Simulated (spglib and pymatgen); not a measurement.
## LaWN3: a form to analyse

This cell was written in a non-standard basis with a shifted origin.

```cif
data_La2N6W2
_chemical_formula_sum 'La2 N6 W2'
_space_group_name_H-M_alt 'P 1'
_space_group_IT_number 1
_cell_length_a 7.00898
_cell_length_b 8.50728
_cell_length_c 5.78446
_cell_angle_alpha 42.663
_cell_angle_beta 34.382
_cell_angle_gamma 52.635
loop_
_space_group_symop_operation_xyz
  'x, y, z'
loop_
_atom_site_label
_atom_site_type_symbol
_atom_site_fract_x
_atom_site_fract_y
_atom_site_fract_z
_atom_site_occupancy
La1 La 0.63028 0.83253 0.75297 1
La2 La 0.63028 0.35203 0.75297 1
N1 N 0.13028 0.50590 0.82501 1
N2 N 0.13028 0.57347 0.25297 1
N3 N 0.13028 0.07794 0.68093 1
N4 N 0.63028 0.28547 0.26143 1
N5 N 0.13028 0.00579 0.25297 1
N6 N 0.63028 0.79393 0.24451 1
W1 W 0.13028 0.32408 0.76697 1
W2 W 0.13028 0.83808 0.73897 1
```

Q: Find the space group, the conventional cell and the occupied Wyckoff positions.

A: Orthorhombic, point group mm2, Pearson symbol oS20; the primitive cell holds 10 atoms. Sites, in one of the equivalent choices of origin:

Space group Amm2 (No. 38); a = 3.9580 Å, b = 7.8400 Å, c = 8.5073 Å, α = 90.00°, β = 90.00°, γ = 90.00°

```json
[
 {"atom": "La", "site": "2b", "symmetry": "mm2", "x": "0.5000", "y": "0.5000", "z": "0.1214"},
 {"atom": "La", "site": "2b", "symmetry": "mm2", "x": "0.5000", "y": "0.5000", "z": "0.6019"},
 {"atom": "W", "site": "4d", "symmetry": "m..", "x": "0.0000", "y": "0.2430", "z": "0.3505"},
 {"atom": "N", "site": "2a", "symmetry": "mm2", "x": "0.0000", "y": "0.0000", "z": "0.2752"},
 {"atom": "N", "site": "2a", "symmetry": "mm2", "x": "0.0000", "y": "0.0000", "z": "0.8429"},
 {"atom": "N", "site": "4d", "symmetry": "m..", "x": "0.0000", "y": "0.2860", "z": "0.0613"},
 {"atom": "N", "site": "4e", "symmetry": "m..", "x": "0.5000", "y": "0.2458", "z": "0.3091"}
]
```

Coordinates from mp-989626 of the Materials Project (computed, not measured). (spglib and pymatgen; tolerance 0.01 Å.)
